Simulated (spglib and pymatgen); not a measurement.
## Eu3(AlP2)2 in C2/c

Space group C2/c (No. 15); a = 12.947 Å, b = 10.033 Å, c = 6.554 Å, α = 90.00°, β = 90.19°, γ = 90.00°

| atom | site | symmetry | x | y | z |
|---|---|---|---|---|---|
| Eu | 8f | 1 | 0.1205 | 0.1292 | 0.0360 |
| Eu | 4e | 2 | 0.0000 | 0.5980 | 0.2500 |
| Al | 8f | 1 | 0.2045 | 0.3759 | 0.4147 |
| P | 8f | 1 | 0.1162 | 0.1755 | 0.5253 |
| P | 8f | 1 | 0.1587 | 0.4176 | 0.0701 |

Task: Expand the sites to the full conventional cell.

Result: 36 atoms, in fractional coordinates:

```
atom       x       y       z
----  ------  ------  ------
Eu    0.1205  0.1292  0.0360
Eu    0.1205  0.8708  0.5360
Eu    0.3795  0.3708  0.9640
Eu    0.3795  0.6292  0.4640
Eu    0.6205  0.3708  0.5360
Eu    0.6205  0.6292  0.0360
Eu    0.8795  0.1292  0.4640
Eu    0.8795  0.8708  0.9640
Eu    0.0000  0.4020  0.7500
Eu    0.0000  0.5980  0.2500
Eu    0.5000  0.0980  0.2500
Eu    0.5000  0.9020  0.7500
Al    0.2045  0.3759  0.4147
Al    0.2045  0.6241  0.9147
Al    0.2955  0.1241  0.5853
Al    0.2955  0.8759  0.0853
Al    0.7045  0.1241  0.9147
Al    0.7045  0.8759  0.4147
Al    0.7955  0.3759  0.0853
Al    0.7955  0.6241  0.5853
P     0.1162  0.1755  0.5253
P     0.1162  0.8245  0.0253
P     0.3838  0.3245  0.4747
P     0.3838  0.6755  0.9747
P     0.6162  0.3245  0.0253
P     0.6162  0.6755  0.5253
P     0.8838  0.1755  0.9747
P     0.8838  0.8245  0.4747
P     0.1587  0.4176  0.0701
P     0.1587  0.5824  0.5701
P     0.3413  0.0824  0.9299
P     0.3413  0.9176  0.4299
P     0.6587  0.0824  0.5701
P     0.6587  0.9176  0.0701
P     0.8413  0.4176  0.4299
P     0.8413  0.5824  0.9299
```

Structure: Materials Project mp-1205409, relaxed with DFT. Worked out with spglib and pymatgen to 0.01 Å.
